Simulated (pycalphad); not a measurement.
Source of the numbers: pycalphad with the COST 507 light-alloy database (1999); pressure 1 atm. These are 1990s assessments: newer ones move some temperatures and phases. Phase fractions are per mole of atoms. Diffusion is slow at the low end, where real alloys seldom reach equilibrium.

Problem. Give the equilibrium state of Nb-24.8Ti (at.%) at 402 °C.

Solution. 
```
T = 675.00 K, P = 101325 Pa, N = 1 mol of atoms
G = -28252 J/mol, H = 10941 J/mol, S = 58.06 J/(mol K)  (SER reference)
chemical potentials (J/mol): Nb -29175, Ti -25455
phase             fraction      x(Nb)      x(Ti)
BCC_A2              0.7969     0.9418     0.0582
HCP_A3              0.2031     0.0073     0.9927
```

Problem. Give the equilibrium state of Nb-24.8Ti (at.%) at 2202 °C.

Solution. 
```
T = 2475.00 K, P = 101325 Pa, N = 1 mol of atoms
G = -181463 J/mol, H = 83100 J/mol, S = 106.89 J/(mol K)  (SER reference)
chemical potentials (J/mol): Nb -176697, Ti -195913
phase             fraction      x(Nb)      x(Ti)
BCC_A2              0.5476     0.8015     0.1985
LIQUID              0.4524     0.6921     0.3079
```

BCC_A2 is bcc; HCP_A3 is hcp.
